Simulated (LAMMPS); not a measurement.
Size series of Ni (fcc), shape icosahedron, heated in steps.

All values are model results, not measurements: classical MD, pair style eam/alloy, file CuNi.eam.alloy (LAMMPS).

```
atoms  energy above bulk (eV/atom)
-----  ---------------------------
55                            1.46
147                           1.04
309                          0.810
561                          0.662
2057                         0.430
```

Fit a straight line, y = a + b x^(-1/3), to these rows (x is the first column, y the second) and predict the run at x = 923.

Least squares gives a = -0.014327 and b = 5.590. At x = 923 the fit predicts 0.560 eV/atom. The run itself gave 0.561 eV/atom, so the fit is 0.2 % low.

Caution (1 of the 6 runs): the potential energy dips on heating as the particle rearranges, so no melting point is read from it.
